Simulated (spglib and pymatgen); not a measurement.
```cif
data_Al12Au3Ce3Ge6
_chemical_formula_sum 'Ce3 Al12 Ge6 Au3'
_space_group_name_H-M_alt 'R-3m :H'
_space_group_IT_number 166
_space_group_name_Hall '-R 3 2"'
_cell_length_a 4.26443
_cell_length_b 4.26443
_cell_length_c 31.46958
_cell_angle_alpha 90.000
_cell_angle_beta 90.000
_cell_angle_gamma 120.000
loop_
_atom_site_label
_atom_site_type_symbol
_atom_site_symmetry_multiplicity
_atom_site_Wyckoff_symbol
_atom_site_fract_x
_atom_site_fract_y
_atom_site_fract_z
_atom_site_occupancy
Ce1 Ce 3 b 0.00000 0.00000 0.50000 1
Al1 Al 6 c 0.00000 0.00000 0.08345 1
Al2 Al 6 c 0.00000 0.00000 0.30763 1
Ge1 Ge 6 c 0.00000 0.00000 0.22367 1
Au1 Au 3 a 0.00000 0.00000 0.00000 1
```

Q: Compute the powder pattern for Cu Kα radiation (λ = 1.54184 Å).

A: Simulated powder pattern, Cu Kα, λ = 1.54184 Å (kinematic, ideal powder, no thermal factors, no anomalous dispersion; the 30 strongest lines at most, above 1 %, up to 2θ = 90°):

```csv
2θ (°),d (Å),I/Imax (%),hkl
16.90,5.245,26,(0006)
24.27,3.668,8.7,(1 0 -1 1)
24.76,3.595,20,(0 1 -1 2)
25.47,3.497,9.5,(0009)
26.66,3.343,100,(1 0 -1 4)
33.28,2.692,26,(0 1 -1 8)
34.19,2.622,8.9,(0 0 0 12)
37.55,2.395,39,(1 0 -1 10)
42.39,2.132,55,(1 1 -2 0)
44.76,2.025,11,(1 0 -1 13)
45.95,1.975,13,(1 1 -2 6)
47.34,1.920,22,(0 1 -1 14)
50.11,1.820,9.3,(1 1 -2 9)
50.79,1.798,17,(0 2 -2 4)
52.33,1.748,4.0,(0 0 0 18)
52.73,1.736,4.1,(1 0 -1 16)
54.93,1.672,6.3,(2 0 -2 8)
55.55,1.654,13,(1 1 -2 12)
57.90,1.593,11,(0 2 -2 10)
65.41,1.427,8.5,(2 0 -2 14)
68.24,1.374,14,(2 1 -3 4)
69.53,1.352,10,(1 1 -2 18)
70.61,1.334,8.6,(1 0 -1 22)
71.75,1.315,5.8,(1 2 -3 8)
74.34,1.276,11,(2 1 -3 10)
77.55,1.231,9.2,(3 0 -3 0)
79.22,1.209,4.1,(2 1 -3 13)
81.10,1.186,9.4,(1 2 -3 14)
84.17,1.150,4.9,(0 1 -1 26)
85.96,1.131,5.2,(0 2 -2 22)
```

The structure is the DFT-relaxed one (GGA, GGA+U or r2SCAN) of Materials Project entry mp-12017. By spglib and pymatgen, symprec 0.01 Å.
